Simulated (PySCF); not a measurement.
Gas-phase reaction: 2 InH + 3 Br2 → 2 InBr3 + H2

Computed with PySCF and rigid-rotor harmonic-oscillator thermochemistry at 1 bar. † marks an energy on the PBE0/def2-TZVP geometry and frequencies; other levels use their own. CCSD(T) freezes the core. All species are closed-shell singlets. In: scalar-relativistic def2 core potential, no spin-orbit coupling. Br: all electrons, no relativistic terms. InH: computed as isolated molecules; such fragments, hydroxides, amides, oligomers or adducts are transient or little studied in the gas. CCSD(T) isn't extrapolated to the basis-set limit; its ΔH°(298 K) is -1062.7 kJ in def2-SVP and -1040.0 kJ in def2-TZVPP. The harmonic model lacks anharmonicity and excited electronic states, which grow with temperature; levels with a mode under 35 cm⁻¹ are left out. Soft modes under 120 cm⁻¹ make the harmonic entropy rough for InBr3.

ΔH° and ΔS° at 298 K: BLYP/def2-TZVP† -882 kJ, -270 J/K; CCSD(T)/def2-SVP† -1063 kJ, -270 J/K; PBE0/def2-QZVP† -1007 kJ, -270 J/K; PBE0/def2-TZVP -1014 kJ, -270 J/K.

Q: With the heat capacities included, give log10 K (1 bar) at 800, 1000, 1400, 1600, 1800 K from BLYP/def2-TZVP†, CCSD(T)/def2-SVP†, PBE0/def2-QZVP†, PBE0/def2-TZVP.

A: 
```csv
T (K),BLYP/def2-TZVP†,CCSD(T)/def2-SVP†,PBE0/def2-QZVP†,PBE0/def2-TZVP
800,43.9,55.7,52.0,52.5
1000,32.5,41.9,39.0,39.4
1400,19.5,26.3,24.2,24.5
1600,15.5,21.4,19.6,19.8
1800,12.4,17.6,16.0,16.2
```
